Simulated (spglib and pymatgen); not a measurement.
Simulated powder pattern, Cu Kα1, λ = 1.54056 Å (kinematic, ideal powder, no thermal factors, no anomalous dispersion; the 14 strongest lines at most, above 1 %, up to 2θ = 90°):

```
2θ (°)  I/Imax (%)
------  ----------
8.59           7.9
17.22          8.9
30.78           29
30.84          100
31.20           30
43.96           14
44.39           34
54.62          9.6
54.77           22
54.89         10.0
55.29           19
64.26           16
73.28          9.0
89.22          6.1
```

Which structure gives this pattern?
A. Sr2Tl2O5, Cmc2₁ (No. 36), a = 3.5228 Å, b = 11.5482 Å, c = 13.9411 Å, α = β = γ = 90.00°
B. Sr(IO3)2, C2/c (No. 15), a = 11.9773 Å, b = 7.9646 Å, c = 7.9213 Å, α = γ = 90.00°, β = 126.92°
C. Sr4Ti3O10, I4/mmm (No. 139), a = b = 3.9107 Å, c = 28.1832 Å, α = β = γ = 90.00°
D. Sr3Sn2O7, Cmcm (No. 63), a = 20.5792 Å, b = 5.8053 Å, c = 5.7292 Å, α = β = γ = 90.00°

D, Sr3Sn2O7, Cmcm (No. 63), a = 20.5792 Å, b = 5.8053 Å, c = 5.7292 Å, α = β = γ = 90.00°

Other candidates: Sr2Tl2O5, DFT-relaxed, Materials Project mp-1218526; Sr4Ti3O10, DFT-relaxed, Materials Project mp-31213; Sr(IO3)2, DFT-relaxed, Materials Project mp-754521.

Coordinates from mp-17743 of the Materials Project (computed, not measured). By spglib and pymatgen, symprec 0.01 Å.
